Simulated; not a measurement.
BN (monolayer of hexagonal BN), cut as armchair ribbon, 0.75 nm wide, H-ended edges; geometry relaxed with PBE. The relaxation kept the symmetry of its start, so a lower minimum of less symmetry isn't excluded. With PBE the gap on the k-mesh of the run is 4.58 eV. k-points: Γ-centred 1×1×6 mesh; occupations: Fermi-Dirac, 0.020 eV; spin polarisation not allowed. Scalar-relativistic, no spin-orbit coupling.

Question: What gap does HSE06 give on the same geometry and mesh?

Answer: 5.94 eV, wider by 1.36 eV.
